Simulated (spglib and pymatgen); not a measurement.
```cif
data_As4Ca4Cu4O20
_chemical_formula_sum 'Ca4 Cu4 As4 O20'
_space_group_name_H-M_alt 'P212121'
_space_group_IT_number 19
_space_group_name_Hall 'P 2ac 2ab'
_cell_length_a 5.69342
_cell_length_b 7.54885
_cell_length_c 9.68654
_cell_angle_alpha 90.000
_cell_angle_beta 90.000
_cell_angle_gamma 90.000
loop_
_atom_site_label
_atom_site_type_symbol
_atom_site_symmetry_multiplicity
_atom_site_Wyckoff_symbol
_atom_site_fract_x
_atom_site_fract_y
_atom_site_fract_z
_atom_site_occupancy
Ca1 Ca 4 a 0.51840 0.16740 0.17350 1
Cu1 Cu 4 a 0.25070 0.24850 0.50150 1
As1 As 4 a 0.02000 0.90750 0.33060 1
O1 O 4 a 0.00070 0.58980 0.04600 1
O2 O 4 a 0.90860 0.23880 0.06120 1
O3 O 4 a 0.24580 0.39630 0.24850 1
O4 O 4 a 0.24920 0.06820 0.72070 1
O5 O 4 a 0.00090 0.36670 0.57720 1
```

### Question
Which lines does a powder of this crystal give with Cu Kα1 radiation (λ = 1.54056 Å)?

### Answer
Simulated powder pattern, Cu Kα1, λ = 1.54056 Å (kinematic, ideal powder, no thermal factors, no anomalous dispersion; the 30 strongest lines at most, above 1 %, up to 2θ = 90°):

| 2θ (°) | d (Å) | I/Imax (%) | hkl |
|---|---|---|---|
| 14.87 | 5.954 | 34 | (011) |
| 18.06 | 4.908 | 16 | (101) |
| 21.58 | 4.115 | 44 | (111) |
| 21.78 | 4.076 | 26 | (012) |
| 23.55 | 3.774 | 14 | (020) |
| 25.30 | 3.517 | 16 | (021) |
| 28.35 | 3.146 | 63 | (120) |
| 29.84 | 2.992 | 18 | (121) |
| 29.99 | 2.977 | 43 | (022) |
| 30.08 | 2.969 | 100 | (013) |
| 33.95 | 2.638 | 28 | (122) |
| 34.03 | 2.632 | 42 | (113) |
| 34.91 | 2.568 | 57 | (211) |
| 36.58 | 2.454 | 15 | (202) |
| 36.88 | 2.435 | 11 | (031) |
| 38.54 | 2.334 | 17 | (212) |
| 39.62 | 2.273 | 8.6 | (220) |
| 43.50 | 2.079 | 11 | (132) |
| 43.97 | 2.057 | 22 | (222) |
| 49.14 | 1.852 | 12 | (041) |
| 49.37 | 1.845 | 23 | (204) |
| 51.96 | 1.758 | 13 | (042) |
| 54.04 | 1.696 | 8.7 | (320) |
| 55.00 | 1.668 | 12 | (134) |
| 56.47 | 1.628 | 39 | (233) |
| 58.64 | 1.573 | 14 | (240) |
| 58.90 | 1.567 | 21 | (215) |
| 64.86 | 1.436 | 8.8 | (126) |
| 65.53 | 1.423 | 11 | (400) |
| 73.76 | 1.283 | 13 | (413) |

The structure is the DFT-relaxed one (GGA, GGA+U or r2SCAN) of Materials Project entry mp-1197546. By spglib and pymatgen, symprec 0.01 Å.
